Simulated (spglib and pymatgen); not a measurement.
```yaml
crystal:
  lattice:
    - [-2.08109, 2.08109, 7.19939]
    - [2.08109, -2.08109, 7.19939]
    - [2.08109, 2.08109, -7.19939]
  atoms:
    - { symbol: Sm, position: [0.25232, 0.75232, 0.50000] }
    - { symbol: Sm, position: [0.50232, 0.50232, 0.00000] }
    - { symbol: Si, position: [0.83255, 0.33255, 0.50000] }
    - { symbol: Si, position: [0.08255, 0.08255, 0.00000] }
    - { symbol: Pt, position: [0.66513, 0.16513, 0.50000] }
    - { symbol: Pt, position: [0.91513, 0.91513, 0.00000] }
```

Problem. Convert this structure to an XYZ file.

Solution. 
```xyz
6
Lattice="-2.0811 2.0811 7.1994 2.0811 -2.0811 7.1994 2.0811 2.0811 -7.1994" Properties=species:S:1:pos:R:3 pbc="T T T"
Sm     2.0811     0.0000     3.6331
Sm     0.0000     0.0000     7.2328
Si     0.0000     2.0811     4.7883
Si     0.0000     0.0000     1.1886
Pt     0.0000     2.0811     2.3777
Pt     0.0000     0.0000    13.1768
```

Coordinates from mp-1077109 of the Materials Project (computed, not measured). (spglib and pymatgen; tolerance 0.01 Å.)
